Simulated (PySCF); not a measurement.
Gas-phase reaction: 2 C2H4O (ethylene oxide) + CH4 → 2 CH2OH + C3H6 (propylene)

Energies from PySCF, thermal terms from the rigid-rotor harmonic-oscillator model, ideal gas at 1 bar. 'Table' is the NASA 1993 thermochemical table (part measured, part estimated). † marks an energy on the PBE0/def2-TZVP geometry and frequencies; other levels use their own. CCSD(T) freezes the core. 6-31G* has spherical d functions here. Open shells (unrestricted): CH2OH (multiplicity 2); the rest are closed-shell singlets. B3LYP is the form with VWN-RPA correlation. No R ln 2 is added for the mirror-image form of CH2OH. CCSD(T) isn't extrapolated to the basis-set limit; its ΔH°(298 K) is 162.3 kJ in def2-SVP and 163.1 kJ in def2-TZVPP. The harmonic model lacks anharmonicity and excited electronic states, which grow with temperature; levels with a mode under 35 cm⁻¹ are left out. Internal rotation in CH2OH, C3H6 (propylene) is treated as a harmonic vibration of one conformer, which makes the entropy rough. The table's entry may be an old estimate for C2H4O (ethylene oxide), CH2OH (not checked at source).

log10 K (1 bar standard state):

```json
[
 {"T (K)": "1000", "table": "-4.7", "B3LYP/def2-TZVP†": "-3.2", "BLYP/def2-TZVP†": "-3.1", "CCSD(T)/def2-SVP†": "-4.0", "HF/6-31G*": "-0.6"},
 {"T (K)": "1600", "table": "-1.0", "B3LYP/def2-TZVP†": "0.0", "BLYP/def2-TZVP†": "0.0", "CCSD(T)/def2-SVP†": "-0.5", "HF/6-31G*": "1.5"},
 {"T (K)": "1800", "table": "-0.4", "B3LYP/def2-TZVP†": "0.5", "BLYP/def2-TZVP†": "0.6", "CCSD(T)/def2-SVP†": "0.1", "HF/6-31G*": "1.9"},
 {"T (K)": "2000", "table": "0.1", "B3LYP/def2-TZVP†": "1.0", "BLYP/def2-TZVP†": "1.0", "CCSD(T)/def2-SVP†": "0.6", "HF/6-31G*": "2.2"},
 {"T (K)": "2500", "table": "1.0", "B3LYP/def2-TZVP†": "1.8", "BLYP/def2-TZVP†": "1.9", "CCSD(T)/def2-SVP†": "1.5", "HF/6-31G*": "2.8"}
]
```
Ten kJ in ΔG° is worth 0.52 decades in K at 1000 K and 0.21 at 2500 K.
